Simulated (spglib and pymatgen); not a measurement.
A powder of Tm$_{5}$(Co$_{2}$Ge$_{5}$)$_{2}$ is tetragonal.

Simulated powder pattern, Cu Kα, λ = 1.54184 Å (kinematic, ideal powder, no thermal factors, no anomalous dispersion; the 18 strongest lines at most, above 1 %, up to 2θ = 90°):

```json
[
 {"2θ (°)": "22.35", "I/Imax (%)": "14"},
 {"2θ (°)": "23.80", "I/Imax (%)": "13"},
 {"2θ (°)": "33.66", "I/Imax (%)": "61"},
 {"2θ (°)": "35.92", "I/Imax (%)": "39"},
 {"2θ (°)": "36.41", "I/Imax (%)": "38"},
 {"2θ (°)": "36.65", "I/Imax (%)": "39"},
 {"2θ (°)": "37.36", "I/Imax (%)": "100"},
 {"2θ (°)": "38.76", "I/Imax (%)": "24"},
 {"2θ (°)": "43.14", "I/Imax (%)": "11"},
 {"2θ (°)": "43.77", "I/Imax (%)": "21"},
 {"2θ (°)": "43.95", "I/Imax (%)": "46"},
 {"2θ (°)": "46.20", "I/Imax (%)": "17"},
 {"2θ (°)": "57.86", "I/Imax (%)": "21"},
 {"2θ (°)": "58.35", "I/Imax (%)": "19"},
 {"2θ (°)": "63.76", "I/Imax (%)": "13"},
 {"2θ (°)": "65.67", "I/Imax (%)": "12"},
 {"2θ (°)": "70.78", "I/Imax (%)": "13"},
 {"2θ (°)": "76.43", "I/Imax (%)": "12"}
]
```

Task: Assign Miller indices and find the cell.

Result: Centring P, a = b = 12.581 Å, c = 4.120 Å, α = β = γ = 90.00°. Lines: 22.35° (310), 23.80° (111), 33.66° (321), 35.92° (401), 36.41° (510), 36.65° (411), 37.36° (331), 38.76° (421), 43.14° (600), 43.77° (610), 43.95° (002), 46.20° (540), 57.86° (721), 58.35° (512), 63.76° (612), 65.67° (542), 70.78° (841), 76.43° (333). The structure behind the pattern has space group P4/mbm (No. 127); the lines alone need not fix it.

Coordinates from mp-1198925 of the Materials Project (computed, not measured). Worked out with spglib and pymatgen to 0.01 Å.
